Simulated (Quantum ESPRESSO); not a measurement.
Rb$_{3}$SbCl$_{6}$ (Fm-3m) under strain

```xyz
10
Lattice="0.0000 5.7008 5.7008 5.7008 0.0000 5.7008 5.7008 5.7008 0.0000" Properties=species:S:1:pos:R:3 pbc="T T T"
Rb     8.5512     8.5512     8.5512
Rb     2.8504     2.8504     2.8504
Rb     5.7008     5.7008     5.7008
Sb     0.0000     0.0000     0.0000
Cl     2.6388     5.7008     5.7008
Cl     8.7628     5.7008     5.7008
Cl     5.7008     2.6388     5.7008
Cl     5.7008     8.7628     5.7008
Cl     5.7008     5.7008     2.6388
Cl     5.7008     5.7008     8.7628
```
The cell comes from the Materials Project (a computed structure). It is Rb3SbCl6 in Fm-3m; whether this form has been observed was not checked. Stability against distortions was not tested.

Isotropic strain: all lattice vectors are scaled together, so the volume changes by about three times as much; fractional positions kept.

Method: field gradients by a PBE PAW density (pw.x of a modified build of Quantum ESPRESSO, JTH datasets) with the all-electron reconstruction of Petrilli and co-workers, 25 Ha, k-mesh 4×4×4 through Γ. Values are those of the named site's first atom. Cores are frozen. Against all-electron runs on small test molecules, this scheme's |Vzz| missed by −3 to −9 % on Cl. Rb, Sb had no test against all-electron runs. Spin–orbit coupling is left out, a limit on Sb. The structure is static (0 K, no zero-point motion).

| lattice scale factor | Vzz Cl (a.u.) |
|---|---|
| 0.98 | 0.823 |
| 1 | 0.910 |
| 1.02 | 0.992 |
